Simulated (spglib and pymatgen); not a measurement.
```yaml
crystal:
  lattice:
    - [5.78840, 0.00000, 0.00000]
    - [-2.89420, 5.01290, 0.00000]
    - [0.00000, 0.00000, 7.87730]
  atoms:
    - { symbol: Rb, position: [0.00000, 0.00000, 0.50000] }
    - { symbol: Fe, position: [0.00000, 0.00000, 0.00000] }
    - { symbol: Mo, position: [0.33333, 0.66667, 0.22085] }
    - { symbol: Mo, position: [0.66667, 0.33333, 0.77915] }
    - { symbol: O, position: [0.83856, 0.16144, 0.84864] }
    - { symbol: O, position: [0.16144, 0.83856, 0.15136] }
    - { symbol: O, position: [0.83856, 0.67712, 0.84864] }
    - { symbol: O, position: [0.16144, 0.32288, 0.15136] }
    - { symbol: O, position: [0.32288, 0.16144, 0.84864] }
    - { symbol: O, position: [0.67712, 0.83856, 0.15136] }
    - { symbol: O, position: [0.33333, 0.66667, 0.44322] }
    - { symbol: O, position: [0.66667, 0.33333, 0.55678] }
```

Question: Compute the reciprocal basis b1, b2, b3 (a_i·b_j = 2π δ_ij).

Answer: rows in 1/Å:
```
1.0855  0.6267  0.0000
0.0000  1.2534  0.0000
0.0000  0.0000  0.7976
```

Zone volume 1.085 Å⁻³.

Question: How many irreducible k-points remain of a Γ-centred 6×6×4 mesh, with time reversal?

Answer: 24 of 144.

Question: Give a standard band path and its points in this reciprocal basis.

Answer: This is not unique; one that fits is the path of Hinuma et al. (seekpath, lattice type hP2): Γ–M, M–K, K–Γ, Γ–A, A–L, L–H, H–A, L–M, H–K.

| point | k1 | k2 | k3 |
|---|---|---|---|
| Γ | 0.0000 | 0.0000 | 0.0000 |
| M | 0.5000 | 0.0000 | 0.0000 |
| K | 0.3333 | 0.3333 | 0.0000 |
| A | 0.0000 | 0.0000 | 0.5000 |
| L | 0.5000 | 0.0000 | 0.5000 |
| H | 0.3333 | 0.3333 | 0.5000 |

Coordinates from mp-18868 of the Materials Project (computed, not measured). By spglib and pymatgen, symprec 0.01 Å.
